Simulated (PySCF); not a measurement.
Gas-phase reaction: GaH3.NH3 + N2 ⇌ GaH3 + 3 NH

Method: PySCF energies (xtb for GFN2) plus ideal-gas RRHO corrections (1 bar). † marks an energy on the PBE0/def2-TZVP geometry and frequencies; other levels use their own. CCSD(T) freezes the core. Open shells (unrestricted): NH (multiplicity 3); the rest are closed-shell singlets. GFN2 has no spin-polarisation term. Ga: all electrons, no relativistic terms. Adducts (GaH3.NH3) have no counterpoise correction, and HF, PBE, BLYP, B3LYP and PBE0 lack dispersion. GaH3.NH3, GaH3: computed as isolated molecules; such fragments, hydroxides, amides, oligomers or adducts are transient or little studied in the gas. CCSD(T) isn't extrapolated to the basis-set limit; its ΔH°(298 K) is 1156.2 kJ in def2-SVP and 1171.5 kJ in def2-TZVPP. The harmonic model lacks anharmonicity and excited electronic states, which grow with temperature; levels with a mode under 35 cm⁻¹ are left out. Soft modes under 120 cm⁻¹ make the harmonic entropy rough for GaH3.NH3.

ΔH° and ΔS° at 298 K: CCSD(T)/def2-SVP† 1156 kJ, 287 J/K; GFN2-xTB 1617 kJ, 285 J/K; HF/def2-TZVP† 714 kJ, 287 J/K; PBE0/def2-QZVP† 1155 kJ, 287 J/K; PBE0/def2-SVP† 1177 kJ, 287 J/K.

Problem. With the heat capacities included, give log10 K (1 bar) at 600, 800, 1000, 1400, 2000 K from CCSD(T)/def2-SVP†, GFN2-xTB, HF/def2-TZVP†, PBE0/def2-QZVP†, PBE0/def2-SVP†.

Solution. 
```
T (K)  CCSD(T)/def2-SVP†  GFN2-xTB  HF/def2-TZVP†  PBE0/def2-QZVP†  PBE0/def2-SVP†
-----  -----------------  --------  -------------  ---------------  --------------
600                -85.5    -125.7          -47.1            -85.4           -87.4
800                -60.3     -90.5          -31.4            -60.2           -61.7
1000               -45.2     -69.3          -22.1            -45.1           -46.3
1400               -27.9     -45.2          -11.4            -27.9           -28.7
2000               -15.1     -27.2           -3.5            -15.0           -15.6
```
